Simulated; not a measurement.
A self-consistent single point of a (111) slab of AlRu (cut from a parent of space group no. 221; 10 atoms in the cell) with the unnamed code.

Method of the run: PBE, PAW files (plane waves; the unnamed code).

```
AlRu
1.0
    4.21789     0.00000     0.00000
    2.10895     3.65280     0.00000
    0.00000     0.00000    23.74880
Al Ru
5 5
Direct
  0.51733   0.84896   0.37321
  0.19364   0.51016   0.44660
  0.87402   0.17813   0.51501
  0.53047   0.87883   0.59051
  0.19806   0.53647   0.65934
  0.17776   0.53124   0.33884
  0.88289   0.19671   0.41011
  0.53695   0.84435   0.48538
  0.18454   0.55693   0.55151
  0.85927   0.19075   0.62949
```

Reference input (self-consistent single point, DFT, PBE, plane waves, PAW files): kpoints.mp_grid.grid = 5 5 1; hamiltonian.xc = pbe; hamiltonian.pseudopotentials = {kind: paw} (the program's default PAW files); scf.occupations.method = gaussian; scf.occupations.width = 0.01 Ry. This run's input differs from it in these lines:

Input for the unnamed code:
```diff
@@ -18,3 +18,3 @@
 kpoints:
-  mp_grid: { grid: [5, 5, 1] }
+  mp_grid: { grid: [6, 6, 1] }
 hamiltonian:
@@ -23,3 +23,3 @@
 scf:
-  occupations: { method: gaussian, width: 0.01 Ry }
+  occupations: { method: gaussian, width: 0.0022 Ry }
 output:
```

Log, with long lists cut:

```
SCF iter   1: F=—  HF=-32087.755832 eV  |F-HF|=—  |Δ(HF+E_count)|=         —  Δρ=6.40e-2  dr2=7.17e1  ethr=3.10e-3  ⟨swp⟩=10.3  Hψ=5890  notcnv=0
all-band conjugate gradients solve this SCF's bands
preconditioner: auto → LDOS
SCF iter   2: F=—  HF=-32085.016797 eV  |F-HF|=—  |Δ(HF+E_count)|=    2.74e0  Δρ=6.17e-2  dr2=2.73e1  ethr=3.10e-3  ⟨swp⟩=4.5  Hψ=3195  notcnv=0  defer=54
   [... lines left out ...]
SCF iter  12: F=—  HF=-32081.635616 eV  |F-HF|=—  |Δ(HF+E_count)|=   3.85e-7  Δρ=1.60e-5  dr2=1.85e-6  ethr=9.18e-9  ⟨swp⟩=2.1  Hψ=1601  notcnv=0  defer=49
SCF iter  13: F=—  HF=-32081.635617 eV  |F-HF|=—  |Δ(HF+E_count)|=   2.61e-7  Δρ=8.93e-6  dr2=6.39e-7  ethr=1.94e-9  ⟨swp⟩=1.4  Hψ=1274  notcnv=0  defer=49
SCF iter  14: F=—  HF=-32081.635617 eV  |F-HF|=—  |Δ(HF+E_count)|=   1.78e-7  Δρ=3.96e-6  dr2=1.30e-7  ethr=6.72e-10  ⟨swp⟩=1.6  Hψ=1353  notcnv=0  defer=49
SCF iter  15: F=-32081.635617 eV  HF=-32081.635617 eV  |F-HF|=1.16e-10  |Δ(HF+E_count)|=   1.05e-7  Δρ=1.52e-6  dr2=1.83e-8  ethr=1.05e-10  ⟨swp⟩=18.4  Hψ=5549  notcnv=0
SCF 1 converged in 15 iterations: F = -32081.635617 eV  dr2 = 1.83e-8
Free energy (F): -32081.635617 eV
Internal energy: -32081.628322 eV  (E = F + TS)
E sigma→0 (E₀):  -32081.631970 eV
Entropy (-TS):   -0.007295 eV (-0.729 meV/atom)
Fermi energy:    3.179288 eV
--- Forces (eV/Å), atoms counted from 1 ---
  atom   1  Al     0.66591136     0.31031543     0.00505055
  atom   2  Al     0.86359788     0.34577300    -0.51772731
  atom   3  Al    -0.15430080     0.92433022     0.69078304
  atom   4  Al    -0.35489436    -0.14703471     0.44912414
  atom   5  Al    -0.16829970    -0.16209484    -0.17473624
  atom   6  Ru    -0.00962981    -0.25254898     0.71211180
  atom   7  Ru    -1.38514667    -0.44937552    -1.03198078
  atom   8  Ru    -0.05802724     0.31836163    -0.80965756
  atom   9  Ru     0.13134435    -1.45603438     0.96180523
  atom  10  Ru     0.46944961     0.56829756    -0.28480222
--- Stress (GPa, compression-positive) ---
       -0.225547      -0.170222       0.027628
       -0.170222      -0.203464      -0.083745
        0.027628      -0.083745       0.547458
  P = ⅓ Tr σ = 0.0395 GPa (0.395 kbar)
  The stress holds the Pulay correction. Without it, at fixed plane waves, as pw.x and ABINIT print it: P = -0.0036 GPa
```

The run converged in 15 iterations. Against the reference run the free energy rises by 4.4 meV/atom and the largest force goes from 1.828 to 1.785 eV/Å.

The starting cell comes from a database of computed structures (which also holds hypothetical and non-ambient phases and stackings), without a prior relaxation at this level. The slab is cut from that crystal, and its faces are unrelaxed. Its atoms were displaced at random. Spin polarisation is off. The two faces of this cut differ, and no dipole correction was used. Forces in this geometry exceed 1 eV/Å.

Cost on one core of a shared machine: roughly 40 s.
